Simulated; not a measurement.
**Worked example: self-consistent single point of a (110) slab of Sr (cut from a parent of space group no. 225; 8 atoms in the cell) in the unnamed code**

Level of theory: PBE, PAW files (plane waves; the unnamed code).

Input:

Input for the unnamed code:
```yaml
# Sr
crystal:
  lattice:
    - [6.16064500, 0.00000000, 0.00000000]
    - [0.00000000, 8.71246800, 0.00000000]
    - [0.00000000, 0.00000000, 22.43520000]
  atoms:
    - { symbol: Sr, position: [0.00000000, 0.62500000, 0.45219600] }
    - { symbol: Sr, position: [0.50000000, 0.37500000, 0.35658300] }
    - { symbol: Sr, position: [0.50000000, 0.87500000, 0.35658300] }
    - { symbol: Sr, position: [0.00000000, 0.12500000, 0.45219600] }
    - { symbol: Sr, position: [0.00000000, 0.12500000, 0.64341700] }
    - { symbol: Sr, position: [0.50000000, 0.87500000, 0.54780400] }
    - { symbol: Sr, position: [0.50000000, 0.37500000, 0.54780400] }
    - { symbol: Sr, position: [0.00000000, 0.62500000, 0.64341700] }
basis:
  ecutwfc: 420.0
kpoints:
  mp_grid:
    grid: [4, 3, 1]
hamiltonian:
  xc: pbe
  pseudopotentials:
    paw: { folder: ./paw }
    kind: paw
scf:
  occupations:
    method: fermi_dirac
    width: 0.1
output:
  forces: true
  eigenvalues: true
  stress: true
```

The program printed (abridged):

```
WARN dft: RAYON_NUM_THREADS=1 ignored (pool sized by the plan → 1); use --threads N
Pseudopotentials: kind: paw
Pseudopotential: Sr, paw, valence charge 10
Crystal: 8 atoms, lattice volume = 1204.196 Å³
Basis set: ecut = 420 eV, 23591 PW (Γ), exchange–correlation on 90×120×300 points (8 copies of the dense FFT grid, shifted against one another)
Bands: 48, of which v1, the nominal top of the filled ones, is band 40 counted from 1 (39 counted from 0)
Symmetry: 16 space group operations
Space group: Pmmn (ITA 59), of the structure as read, at distance tolerance 1.1e-4 Å
k-points: 6 of 12
Initial density: superposition of atomic densities (neutral atoms: chi_scale 0, normalization atom)
Initial wavefunctions: pseudopotential atomic-orbital guess
Eigensolver: davidson
Functional: x = pbe(κ = 0.804, μ = 0.2195149727645171), c = pbe(β = 0.06672455060314922)
SCF iter   1: F=—  HF=-28352.872240 eV  |F-HF|=—  |Δ(HF+E_count)|=         —  Δρ=6.83e-3  dr2=1.14e1  ethr=3.10e-3  ⟨swp⟩=20.5  Hψ=2117  notcnv=0
all-band conjugate gradients solve this SCF's bands
preconditioner: auto → LDOS
SCF iter   2: F=—  HF=-28351.814592 eV  |F-HF|=—  |Δ(HF+E_count)|=    1.06e0  Δρ=4.43e-3  dr2=3.91e0  ethr=3.10e-3  ⟨swp⟩=17.0  Hψ=3117  notcnv=0
automatic band count: the SCF goes on with 56 bands, as 48 were too few: the levels above may hold too much charge
SCF iter   3: F=—  HF=-28351.426099 eV  |F-HF|=—  |Δ(HF+E_count)|=   3.88e-1  Δρ=1.11e-3  dr2=1.79e-1  ethr=3.10e-3  ⟨swp⟩=4.8  Hψ=484  notcnv=0
SCF iter   4: F=—  HF=-28351.428923 eV  |F-HF|=—  |Δ(HF+E_count)|=   2.82e-3  Δρ=4.11e-4  dr2=3.93e-3  ethr=2.24e-4  ⟨swp⟩=3.5  Hψ=502  notcnv=0
SCF iter   5: F=—  HF=-28351.430372 eV  |F-HF|=—  |Δ(HF+E_count)|=   1.45e-3  Δρ=1.31e-4  dr2=3.94e-4  ethr=4.91e-6  ⟨swp⟩=3.0  Hψ=618  notcnv=0
SCF iter   6: F=—  HF=-28351.430502 eV  |F-HF|=—  |Δ(HF+E_count)|=   1.31e-4  Δρ=5.23e-5  dr2=1.80e-4  ethr=4.92e-7  ⟨swp⟩=2.7  Hψ=531  notcnv=0
SCF iter   7: F=—  HF=-28351.430506 eV  |F-HF|=—  |Δ(HF+E_count)|=   3.59e-6  Δρ=2.40e-5  dr2=2.32e-5  ethr=2.25e-7  ⟨swp⟩=2.2  Hψ=524  notcnv=0
SCF iter   8: F=—  HF=-28351.430344 eV  |F-HF|=—  |Δ(HF+E_count)|=   1.62e-4  Δρ=6.51e-6  dr2=6.93e-6  ethr=2.90e-8  ⟨swp⟩=3.3  Hψ=729  notcnv=0
SCF iter   9: F=—  HF=-28351.430344 eV  |F-HF|=—  |Δ(HF+E_count)|=   5.72e-7  Δρ=1.72e-6  dr2=3.92e-7  ethr=8.67e-9  ⟨swp⟩=1.8  Hψ=345  notcnv=0
SCF iter  10: F=-28351.430344 eV  HF=-28351.430344 eV  |F-HF|=4.87e-10  |Δ(HF+E_count)|=   2.97e-8  Δρ=5.82e-7  dr2=1.03e-8  ethr=1.25e-10  ⟨swp⟩=15.8  Hψ=1777  notcnv=0
SCF 1 converged in 10 iterations: F = -28351.430344 eV  dr2 = 1.03e-8
SCF converged after 10 iterations
Free energy (F): -28351.430344 eV
Harris-Foulkes:  -28351.430344 eV  (|F-HF|=4.87e-10)
Internal energy: -28351.038983 eV  (E = F + TS)
E sigma→0 (E₀):  -28351.234663 eV
Entropy (-TS):   -0.391361 eV (-48.920 meV/atom)
Fermi energy:    0.353627 eV
--- Per-component energies (eV) ---
  E_band       = -1491.871498
  E_kinetic    = 1822.116256
  E_local      = -22254.848960  (includes V_loc(G=0)·N_el)
  E_nonlocal   = 1873.205737
  E_hartree    = 9310.780938
  E_xc         = -1380.027965
  E_vxc        = -1214.829692  (∫ρ·V_xc dr)
  E_paw        = -21522.760165  (= ΣΔE_a)
  E_vpaw       = -339.064268  (= ΣTr[D̂ρ^β])
  E_aug_tail   = -0.000111  (compensation charges beyond the density's cutoff)
  E_ewald      = 3800.495287
  E_smearing   = -0.391361  (= −TS)
  E_closure    = 0.000000  (closes the sum)
  Σ components = -28351.430344   (vs F -28351.430344, Δ=0.00e0)
--- Forces (eV/Å), atoms counted from 1 ---
  atom   1  Sr     0.00000000     0.00000000     0.07734236
  atom   2  Sr     0.00000000     0.00000000     0.10722662
  atom   3  Sr     0.00000000     0.00000000     0.10722662
  atom   4  Sr     0.00000000     0.00000000     0.07734236
  atom   5  Sr     0.00000000     0.00000000    -0.10722662
  atom   6  Sr     0.00000000     0.00000000    -0.07734236
  atom   7  Sr     0.00000000     0.00000000    -0.07734236
  atom   8  Sr     0.00000000     0.00000000    -0.10722662
  max |Σ_I F_I| component: 2.78e-17 eV/Å
--- Stress (GPa, compression-positive) ---
       -0.488482       0.000000       0.000000
        0.000000      -0.198995       0.000000
        0.000000       0.000000      -0.227894
  P = ⅓ Tr σ = -0.3051 GPa (-3.051 kbar)
  The stress holds the Pulay correction. Without it, at fixed plane waves, as pw.x and ABINIT print it: P = -0.3055 GPa
--- Band table (eV; the first three rows and the last of 6) ---
  k-point 0: bands = ["-36.9591", "-36.9591", "-36.9557", "-36.9557", "-36.3292", "-36.3222", "-36.3222", "-36.3220", "-18.9534", "-18.9516", "-18.9454", "-18.9454", "-18.9214", "-18.9214", "-18.9174", "-18.9166", "-18.9071", "-18.9071", "-18.8416", [...]
  k-point 1: bands = ["-36.9583", "-36.9583", "-36.9566", "-36.9566", "-36.3279", "-36.3248", "-36.3216", "-36.3213", "-18.9515", "-18.9499", "-18.9476", "-18.9467", "-18.9148", "-18.9142", "-18.9097", "-18.9094", "-18.9017", "-18.9016", "-18.8618", [...]
  k-point 2: bands = ["-36.9591", "-36.9591", "-36.9557", "-36.9557", "-36.3281", "-36.3231", "-36.3222", "-36.3222", "-18.9538", "-18.9525", "-18.9450", "-18.9450", "-18.9218", "-18.9218", "-18.9174", "-18.9171", "-18.9085", "-18.9085", "-18.8414", [...]
  k-point 5: bands = ["-36.9582", "-36.9582", "-36.9566", "-36.9566", "-36.3248", "-36.3248", "-36.3230", "-36.3230", "-18.9514", "-18.9514", "-18.9468", "-18.9468", "-18.9156", "-18.9156", "-18.9118", "-18.9118", "-18.9021", "-18.9021", "-18.8616", [...]
```

The run converged in 10 iterations.

The starting cell comes from a database of computed structures (which also holds hypothetical and non-ambient phases and stackings), without a prior relaxation at this level. The slab is cut from that crystal, and its faces are unrelaxed. Its lattice was rescaled in the plane by a random factor within 2.5 % of one.

Cost on one core of a shared machine: roughly 30 s.
